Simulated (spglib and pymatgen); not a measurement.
TlBr: one structure

```
CELL_PARAMETERS angstrom
      2.20975    -6.22227     0.00000
      2.20975     6.22227     0.00000
      0.00000     0.00000     4.97176
ATOMIC_POSITIONS crystal
  Tl 0.38893 0.61107 0.75000
  Tl 0.61107 0.38893 0.25000
  Br 0.86326 0.13674 0.25000
  Br 0.13674 0.86326 0.75000
```

Convert this structure to an XYZ file.


```xyz
4
Lattice="2.2098 -6.2223 0.0000 2.2098 6.2223 0.0000 0.0000 0.0000 4.9718" Properties=species:S:1:pos:R:3 pbc="T T T"
Tl     2.2098     1.3822     3.7288
Tl     2.2098    -1.3822     1.2429
Br     2.2098    -4.5206     1.2429
Br     2.2098     4.5206     3.7288
```

Structure: Materials Project mp-568949, relaxed with DFT. (spglib and pymatgen; tolerance 0.01 Å.)
